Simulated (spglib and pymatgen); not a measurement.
Space group P6₃ (No. 173); a = b = 10.018 Å, c = 5.999 Å, α = β = 90.00°, γ = 120.00°

| atom | site | symmetry | x | y | z |
|---|---|---|---|---|---|
| Ce | 6c | 1 | 0.3731 | 0.2326 | 0.2370 |
| Al | 2b | 3.. | 0.3333 | 0.6667 | 0.1611 |
| V | 2a | 3.. | 0.0000 | 0.0000 | 0.0398 |
| S | 6c | 1 | 0.0863 | 0.2258 | 0.2924 |
| S | 6c | 1 | 0.0978 | 0.5818 | 0.0152 |
| S | 2b | 3.. | 0.6667 | 0.3333 | 0.0299 |

Q: List all atoms of the conventional cell.

A: 24 atoms, in fractional coordinates:

```json
[
 {"atom": "Ce", "x": "0.1405", "y": "0.3731", "z": "0.7370"},
 {"atom": "Ce", "x": "0.2326", "y": "0.8595", "z": "0.7370"},
 {"atom": "Ce", "x": "0.3731", "y": "0.2326", "z": "0.2370"},
 {"atom": "Ce", "x": "0.6269", "y": "0.7674", "z": "0.7370"},
 {"atom": "Ce", "x": "0.7674", "y": "0.1405", "z": "0.2370"},
 {"atom": "Ce", "x": "0.8595", "y": "0.6269", "z": "0.2370"},
 {"atom": "Al", "x": "0.3333", "y": "0.6667", "z": "0.1611"},
 {"atom": "Al", "x": "0.6667", "y": "0.3333", "z": "0.6611"},
 {"atom": "V", "x": "0.0000", "y": "0.0000", "z": "0.0398"},
 {"atom": "V", "x": "0.0000", "y": "0.0000", "z": "0.5398"},
 {"atom": "S", "x": "0.0863", "y": "0.2258", "z": "0.2924"},
 {"atom": "S", "x": "0.1395", "y": "0.9137", "z": "0.2924"},
 {"atom": "S", "x": "0.2258", "y": "0.1395", "z": "0.7924"},
 {"atom": "S", "x": "0.7742", "y": "0.8605", "z": "0.2924"},
 {"atom": "S", "x": "0.8605", "y": "0.0863", "z": "0.7924"},
 {"atom": "S", "x": "0.9137", "y": "0.7742", "z": "0.7924"},
 {"atom": "S", "x": "0.0978", "y": "0.5818", "z": "0.0152"},
 {"atom": "S", "x": "0.4182", "y": "0.5160", "z": "0.0152"},
 {"atom": "S", "x": "0.4840", "y": "0.9022", "z": "0.0152"},
 {"atom": "S", "x": "0.5160", "y": "0.0978", "z": "0.5152"},
 {"atom": "S", "x": "0.5818", "y": "0.4840", "z": "0.5152"},
 {"atom": "S", "x": "0.9022", "y": "0.4182", "z": "0.5152"},
 {"atom": "S", "x": "0.3333", "y": "0.6667", "z": "0.5299"},
 {"atom": "S", "x": "0.6667", "y": "0.3333", "z": "0.0299"}
]
```

The structure is the DFT-relaxed one (GGA, GGA+U or r2SCAN) of Materials Project entry mp-1192994. (spglib and pymatgen; tolerance 0.01 Å.)
